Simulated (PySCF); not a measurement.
Gas-phase reaction: 2 SnH2F2 ⇌ SnH4 + F2 + SnF2

Energies from PySCF (xtb for GFN2), thermal terms from the rigid-rotor harmonic-oscillator model, ideal gas at 1 bar. † marks an energy on the PBE0/def2-TZVP geometry and frequencies; other levels use their own. All species are closed-shell singlets. B3LYP is the form with VWN-RPA correlation. Sn: scalar-relativistic def2 core potential, no spin-orbit coupling. SnH2F2: computed as isolated molecules; such fragments, hydroxides, amides, oligomers or adducts are transient or little studied in the gas. The harmonic model lacks anharmonicity and excited electronic states, which grow with temperature; levels with a mode under 35 cm⁻¹ are left out.

| level | ΔE electronic, kJ | ΔH°(298 K), kJ | ΔS°(298 K), J/K | ΔG°(1000 K), kJ |
|---|---|---|---|---|
| B3LYP/def2-TZVP† | 560 | 555 | 128 | 431 |
| GFN2-xTB | 255 | 261 | 112 | 158 |
| M06-2X/def2-TZVP† | 644 | 639 | 128 | 515 |
| r2SCAN/def2-TZVP† | 589 | 584 | 128 | 461 |
| LDA/def2-TZVP† | 575 | 570 | 128 | 447 |
ΔH° is lowest at GFN2-xTB and highest at M06-2X/def2-TZVP†. No reference value is set beside these.
